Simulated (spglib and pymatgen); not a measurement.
```
La2Co2O5
1.0
    5.45842     0.00000     0.00000
    0.00000    15.79231     0.00000
    0.00000     0.00000     5.84659
La Co O
8 8 20
Direct
  0.99953   0.38975   0.47702
  0.00047   0.61025   0.52298
  0.50047   0.61025   0.97702
  0.49953   0.38975   0.02298
  0.49953   0.11025   0.02298
  0.50047   0.88975   0.97702
  0.00047   0.88975   0.52298
  0.99953   0.11025   0.47702
  0.50000   0.50000   0.50000
  0.00000   0.50000   0.00000
  0.00000   0.00000   0.00000
  0.50000   0.00000   0.50000
  0.45375   0.25000   0.56134
  0.54625   0.75000   0.43866
  0.04625   0.75000   0.06134
  0.95375   0.25000   0.93866
  0.74468   0.51801   0.24543
  0.25532   0.48199   0.75457
  0.75532   0.48199   0.74543
  0.24468   0.51801   0.25457
  0.24468   0.98199   0.25457
  0.75532   0.01801   0.74543
  0.25532   0.01801   0.75457
  0.74468   0.98199   0.24543
  0.52004   0.35892   0.41494
  0.47996   0.64108   0.58506
  0.97996   0.64108   0.91494
  0.02004   0.35892   0.08506
  0.02004   0.14108   0.08506
  0.97996   0.85892   0.91494
  0.47996   0.85892   0.58506
  0.52004   0.14108   0.41494
  0.07657   0.25000   0.61609
  0.92343   0.75000   0.38391
  0.42343   0.75000   0.11609
  0.57657   0.25000   0.88391
```

Task: Determine the space group and list the independent atoms.

Result: Orthorhombic, point group mmm, Pearson symbol oP36; the primitive cell holds 36 atoms. Sites, in one of the equivalent choices of origin:

Space group Pnma (No. 62); a = 5.458 Å, b = 15.792 Å, c = 5.847 Å, α = β = γ = 90.00°

| atom | site | symmetry | x | y | z |
|---|---|---|---|---|---|
| La | 8d | 1 | 0.4995 | 0.1103 | 0.0230 |
| Co | 4a | -1 | 0.0000 | 0.0000 | 0.0000 |
| Co | 4c | .m. | 0.0463 | 0.7500 | 0.0613 |
| O | 8d | 1 | 0.2447 | 0.5180 | 0.2546 |
| O | 8d | 1 | 0.0200 | 0.1411 | 0.0851 |
| O | 4c | .m. | 0.0766 | 0.2500 | 0.6161 |

Structure: Materials Project mp-505669, relaxed with DFT. Worked out with spglib and pymatgen to 0.01 Å.
